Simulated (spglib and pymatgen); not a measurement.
## Tl₂HgGeTe₄ structure problem

```
CELL_PARAMETERS angstrom
     -4.29892     4.29892     3.60364
      4.29892    -4.29892     3.60364
      4.29892     4.29892    -3.60364
ATOMIC_POSITIONS crystal
  Tl 0.50000 0.00000 0.50000
  Tl 0.00000 0.50000 0.50000
  Ge 0.00000 0.00000 0.00000
  Hg 0.50000 0.50000 0.00000
  Te 0.95170 0.60298 0.00000
  Te 0.39702 0.39702 0.34872
  Te 0.60298 0.95170 0.00000
  Te 0.04830 0.04830 0.65128
```

Problem. Compute the reciprocal basis b1, b2, b3 (a_i·b_j = 2π δ_ij).

Solution. rows in 1/Å:
```
0.0000  0.7308  0.8718
0.7308  0.0000  0.8718
0.7308  0.7308  0.0000
```

Zone volume 0.9311 Å⁻³.

Problem. How many irreducible k-points remain of a Γ-centred 8×8×8 mesh, with time reversal?

Solution. 59 of 512.

Structure: Materials Project mp-569246, relaxed with DFT. Analysis: spglib and pymatgen, 0.01 Å.
